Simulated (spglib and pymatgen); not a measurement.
```
CELL_PARAMETERS angstrom
     -2.82616     2.82616    12.25613
      2.82616    -2.82616    12.25613
      2.82616     2.82616   -12.25613
ATOMIC_POSITIONS crystal
  Ba 0.90150 0.40150 0.50000
  Ba 0.09850 0.59850 0.50000
  Ba 0.40150 0.90150 0.50000
  Ba 0.59850 0.09850 0.50000
  Pr 0.75000 0.25000 0.50000
  Pr 0.25000 0.75000 0.50000
  Nb 0.50000 0.50000 0.00000
  Nb 0.00000 0.00000 0.00000
  Cu 0.32060 0.32060 0.00000
  Cu 0.67940 0.67940 0.00000
  Cu 0.17940 0.17940 0.00000
  Cu 0.82060 0.82060 0.00000
  O  0.29061 0.79061 0.08122
  O  0.70939 0.20939 0.91878
  O  0.79061 0.70939 0.50000
  O  0.20939 0.29061 0.50000
  O  0.41840 0.41840 0.00000
  O  0.58160 0.58160 0.00000
  O  0.08160 0.08160 0.00000
  O  0.91840 0.91840 0.00000
  O  0.06167 0.56167 0.99682
  O  0.93833 0.43833 0.00318
  O  0.56167 0.56485 0.50000
  O  0.43833 0.43515 0.50000
  O  0.56485 0.06485 0.00318
  O  0.43515 0.93515 0.99682
  O  0.06485 0.06167 0.50000
  O  0.93515 0.93833 0.50000
```

Task: Write the same structure as an XYZ file.

Result: 
```xyz
28
Lattice="-2.8262 2.8262 12.2561 2.8262 -2.8262 12.2561 2.8262 2.8262 -12.2561" Properties=species:S:1:pos:R:3 pbc="T T T"
Ba     0.0000     2.8262     9.8417
Ba     2.8262     0.0000     2.4145
Ba     2.8262     0.0000     9.8417
Ba     0.0000     2.8262     2.4145
Pr     0.0000     2.8262     6.1281
Pr     2.8262     0.0000     6.1281
Nb     0.0000     0.0000    12.2561
Nb     0.0000     0.0000     0.0000
Cu     0.0000     0.0000     7.8586
Cu     0.0000     0.0000    16.6536
Cu     0.0000     0.0000     4.3975
Cu     0.0000     0.0000    20.1148
O      1.6426    -1.1835    12.2561
O      1.1835     4.0097     0.0000
O      1.1835     1.6426    12.2561
O      1.6426     1.1835     0.0000
O      0.0000     0.0000    10.2559
O      0.0000     0.0000    14.2563
O      0.0000     0.0000     2.0002
O      0.0000     0.0000    22.5121
O      4.2303     1.4041    -4.5774
O     -1.4041     1.4221    16.8335
O      1.4221     1.4041     7.6787
O      1.4041     1.4221     4.5774
O     -1.4041     1.4221     7.6787
O      4.2303     1.4041     4.5774
O      1.4041     1.4221    -4.5774
O      1.4221     1.4041    16.8335
```

Structure: Materials Project mp-1228503, relaxed with DFT. (spglib and pymatgen; tolerance 0.01 Å.)
